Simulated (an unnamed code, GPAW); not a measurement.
A GPAW input for a self-consistent single point of a (001) slab of Ti (cut from a parent of space group no. 194; 4 atoms in the cell) (DFT PBE, plane waves, GPAW PAW datasets PBE (gpaw-data 1.0.1)):

```python
from ase import Atoms
from ase.units import GPa
from gpaw import GPAW

atoms = Atoms(['Ti', 'Ti', 'Ti', 'Ti'],
              cell=[[2.873563, 0.000000, 0.000000],
                    [-1.436782, 2.488579, 0.000000],
                    [0.000000, 0.000000, 16.961300]],
              scaled_positions=[[0.333333, 0.666667, 0.294789],
                                [0.666667, 0.333333, 0.431600],
                                [0.333333, 0.666667, 0.568406],
                                [0.666667, 0.333333, 0.705211]],
              pbc=True)

calc = GPAW(mode={'name': 'pw', 'ecut': 850},
            xc='PBE',
            kpts=(9, 9, 1),
            occupations={'name': 'methfessel-paxton', 'width': 0.272, 'order': 0},
            nbands=-10,
            convergence={'forces': 0.001},
            symmetry={'symmorphic': False, 'tolerance': 0.0005},
            maxiter=150)

atoms.calc = calc

energy = atoms.get_potential_energy()
print('Energy (eV):', round(energy, 6))
forces = atoms.get_forces()
print('Forces (eV/Ang):')
print(forces.round(5))
stress = atoms.get_stress()
print('Stress (GPa, Voigt):', (stress / GPa).round(4))
```

Problem. Translate this input to the unnamed code.

Solution. One input that does it (others would too):

Input for the unnamed code:
```yaml
crystal:
  lattice:
    - [2.873563, 0.000000, 0.000000]
    - [-1.436782, 2.488579, 0.000000]
    - [0.000000, 0.000000, 16.961300]
  atoms:
    - { symbol: Ti, position: [0.333333, 0.666667, 0.294789] }
    - { symbol: Ti, position: [0.666667, 0.333333, 0.431600] }
    - { symbol: Ti, position: [0.333333, 0.666667, 0.568406] }
    - { symbol: Ti, position: [0.666667, 0.333333, 0.705211] }
basis:
  ecutwfc: 30.9 Ry
kpoints:
  mp_grid: { grid: [9, 9, 1] }
hamiltonian:
  xc: pbe
  pseudopotentials: { kind: paw }
scf:
  occupations: { method: gaussian, width: 0.02 Ry }
output:
  forces: true
  eigenvalues: true
  stress: true
```

Basis, cutoffs, solver keys and any potentials are the target program's own. This input uses DFT, PBE, plane waves, default PAW files. The width in Ry is rounded to four decimals.

The starting cell comes from a database of computed structures (which also holds hypothetical and non-ambient phases and stackings), without a prior relaxation at this level. The slab is cut from that crystal, and its faces are unrelaxed. Its lattice was rescaled in the plane by a random factor within 2.5 % of one. For this run, on top of that: lattice scaled in the plane by 0.98.
